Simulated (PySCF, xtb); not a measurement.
C3H3BO3, SMILES C=C1OB(O)C1=O.

GFN2-xTB run with xtb 6.7.1 at its own geometry gives an orbital gap of 2.32 eV and a dipole moment of 1.26 D.

Coordinates come from a PBE0-D3(BJ)/def2-SVP optimisation. This is a generated structure with no PubChem entry under its InChIKey; it may be hypothetical. The values are those of a single conformer.

Task: What does HF/def2-TZVP in PySCF give? (Estimate from the structure and the level; the computed values follow.)

Result: gap 11.68 eV (levels -10.23 and 1.45 eV), dipole 0.84 D.
